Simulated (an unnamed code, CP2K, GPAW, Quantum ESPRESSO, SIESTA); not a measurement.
**One structure in several programs: BPt₂ (P1, 6 atoms in the cell)**

Self-consistent single point.

```
BPt2
1.0
    2.92831     0.00000     0.00000
   -1.46416     2.53599     0.00000
    0.00000     0.00000    10.35722
B Pt
2 4
Direct
  0.66624   0.33274   0.75111
  0.33107   0.66195   0.24915
  0.67433   0.33732   0.38615
  0.32824   0.67210   0.61408
  0.32639   0.66283   0.88384
  0.67373   0.33307   0.11566
```

Shared settings, as the unnamed code writes them: kpoints.mp_grid.grid = 8 8 2; scf.occupations.method = fermi_dirac; scf.occupations.width = 0.136 eV. Potentials and cutoffs stand in the table.

```csv
code,model,pressure (GPa),largest force (eV/Å),cutoff
Quantum ESPRESSO,"PBEsol, PSlibrary PAW (PBE) pseudopotentials",-4.40,0.425,50 Ry
GPAW,"PBEsol, GPAW PAW datasets PBEsol (made by gpaw-setup)",–,0.477,950 eV
unnamed code,"PBEsol, PAW files made with PBE",-5.58,0.497,420 eV
SIESTA,"GGA PBEsol, numerical atomic orbitals TZP, PseudoDojo PBEsol standard norm-conserving potentials (rewritten from UPF to PSML)",-6.58,0.412,grid 300 Ry
CP2K,"PBEsol, GPW, DZVP-MOLOPT-SR-GTH basis, GTH-PBE potentials (GTH_POTENTIALS)",-4.79,0.379,grid 500 Ry
```

Size of the force on each atom (eV/Å): Sizes of forces hide their directions.

| code | B1 | B2 | Pt3 | Pt4 | Pt5 | Pt6 |
|---|---|---|---|---|---|---|
| Quantum ESPRESSO | 0.227 | 0.233 | 0.425 | 0.379 | 0.058 | 0.123 |
| GPAW | 0.215 | 0.221 | 0.477 | 0.432 | 0.093 | 0.176 |
| unnamed code | 0.217 | 0.222 | 0.497 | 0.452 | 0.107 | 0.191 |
| SIESTA | 0.227 | 0.234 | 0.412 | 0.369 | 0.075 | 0.119 |
| CP2K | 0.235 | 0.241 | 0.379 | 0.330 | 0.086 | 0.093 |

A dash marks a value that a program does not give, or that is left out as unsure.

On the unnamed code's run: spin-orbit coupling is off. Spin polarisation is off.

The spread over the programs that give each value: pressure within 2.18 GPa; largest force within 0.118 eV/Å.

SIESTA and CP2K use small atom-centred bases, whose incompleteness enters pressures, forces and empty levels differently from a plane-wave cutoff. The unnamed code's pressure is given at a fixed set of plane waves, as the other plane-wave codes print theirs; with its correction for the finite basis it is -5.49 GPa. The pressure of GPAW is left out: its cutoff lies under the one at which its stress was checked. In the pressure, SIESTA (by 1.59) lies more than 1 GPa from the median of the plane-wave programs. In the force vectors, SIESTA (by 0.093) and CP2K (by 0.137) lie more than 0.08 eV/Å from the median of the plane-wave programs.

The starting cell comes from a database of computed structures (which also holds hypothetical and non-ambient phases and stackings), without a prior relaxation at this level. Its atoms were displaced at random from the sites of space group no. 194.

Keys are those of the unnamed code.
